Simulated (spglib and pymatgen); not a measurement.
SrC₆ in P6₃/mmc

```cif
data_C12Sr2
_chemical_formula_sum 'Sr2 C12'
_space_group_name_H-M_alt 'P63/mmc'
_space_group_IT_number 194
_space_group_name_Hall '-P 6c 2c'
_cell_length_a 4.32364
_cell_length_b 4.32364
_cell_length_c 9.79122
_cell_angle_alpha 90.000
_cell_angle_beta 90.000
_cell_angle_gamma 120.000
loop_
_atom_site_label
_atom_site_type_symbol
_atom_site_symmetry_multiplicity
_atom_site_Wyckoff_symbol
_atom_site_fract_x
_atom_site_fract_y
_atom_site_fract_z
_atom_site_occupancy
Sr1 Sr 2 c 0.33333 0.66667 0.25000 1
C1 C 12 i 0.00000 0.33335 0.00000 1
```

**Question.** Do the factor-group analysis of the Γ-point phonons.

**Answer.** Point group 6/mmm, 14 atoms in the primitive cell, 42 modes. Γ = A1g + 2A2g + 2B1g + 2B2g + 3E1g + 4E2g + A1u + 3A2u + B1u + 2B2u + 4E1u + 3E2u. Acoustic: A2u + E1u. IR active: 2A2u + 3E1u. Raman active: A1g + 3E1g + 4E2g. Silent: 2A2g + 2B1g + 2B2g + A1u + B1u + 2B2u + 3E2u. (Labels as in phonopy's character tables, standard setting.)

Structure: Materials Project mp-1208630, relaxed with DFT. By spglib and pymatgen, symprec 0.01 Å.
